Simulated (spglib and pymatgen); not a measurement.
```
CELL_PARAMETERS angstrom
      7.45741    -2.01613     0.00000
      7.45741     2.01613     0.00000
     -4.97941     0.00000    13.69518
ATOMIC_POSITIONS crystal
  Te 0.61416 0.61416 0.67792
  Te 0.92468 0.92468 0.44699
  Te 0.23129 0.23129 0.21132
  Te 0.95965 0.95965 0.17272
  Te 0.64585 0.64585 0.40504
  Te 0.33493 0.33493 0.62650
  Te 0.03520 0.03520 0.89209
  As 0.49692 0.49692 0.99917
  As 0.80610 0.80610 0.74030
  As 0.12261 0.12261 0.53634
  As 0.45110 0.45110 0.32186
  As 0.76904 0.76904 0.10343
  I  0.30308 0.30308 0.92401
```

Q: Give the reciprocal lattice vectors (with 2π) and the volume of the Brillouin zone.

A: rows in 1/Å:
```
 0.4213  -1.5582   0.1532
 0.4213   1.5582   0.1532
 0.0000   0.0000   0.4588
```

Zone volume 0.6023 Å⁻³.

Q: How many irreducible k-points remain of a Γ-centred 9×9×3 mesh, with time reversal?

A: 70 of 243.

Structure: Materials Project mp-541032, relaxed with DFT. By spglib and pymatgen, symprec 0.01 Å.
